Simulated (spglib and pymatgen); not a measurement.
Simulated powder pattern, Fe Kα, λ = 1.93735 Å (kinematic, ideal powder, no thermal factors, no anomalous dispersion; the 14 strongest lines at most, above 1 %, up to 2θ = 90°):

```json
[
 {"2θ (°)": "26.63", "I/Imax (%)": "100"},
 {"2θ (°)": "41.16", "I/Imax (%)": "24"},
 {"2θ (°)": "41.18", "I/Imax (%)": "79"},
 {"2θ (°)": "44.12", "I/Imax (%)": "31"},
 {"2θ (°)": "49.73", "I/Imax (%)": "47"},
 {"2θ (°)": "57.30", "I/Imax (%)": "27"},
 {"2θ (°)": "61.92", "I/Imax (%)": "14"},
 {"2θ (°)": "66.47", "I/Imax (%)": "13"},
 {"2θ (°)": "68.64", "I/Imax (%)": "34"},
 {"2θ (°)": "72.98", "I/Imax (%)": "15"},
 {"2θ (°)": "79.15", "I/Imax (%)": "16"},
 {"2θ (°)": "83.28", "I/Imax (%)": "12"},
 {"2θ (°)": "87.40", "I/Imax (%)": "23"},
 {"2θ (°)": "89.40", "I/Imax (%)": "18"}
]
```

Question: Which structure gives this pattern?
(A) TbHO2, P2₁/m (No. 11), a = 4.3076 Å, b = 3.6589 Å, c = 5.9957 Å, α = γ = 90.00°, β = 109.03°
(B) NaTbCl4, P-1 (No. 2), a = 6.6191 Å, b = 6.7231 Å, c = 6.9481 Å, α = 89.52°, β = 88.16°, γ = 78.93°
(C) Tb2BiO2, I4/mmm (No. 139), a = b = 3.8792 Å, c = 13.5275 Å, α = β = γ = 90.00°
(D) NaTbO2, I4₁/amd, origin choice 1 (No. 141), a = b = 4.6071 Å, c = 10.3155 Å, α = β = γ = 90.00°

Answer: D, NaTbO2, I4₁/amd, origin choice 1 (No. 141), a = b = 4.6071 Å, c = 10.3155 Å, α = β = γ = 90.00°

Other candidates: Tb2BiO2, DFT-relaxed, Materials Project mp-1068954; NaTbCl4, DFT-relaxed, Materials Project mp-1209961; TbHO2, DFT-relaxed, Materials Project mp-1079758.

Coordinates from mp-6964 of the Materials Project (computed, not measured). (spglib and pymatgen; tolerance 0.01 Å.)
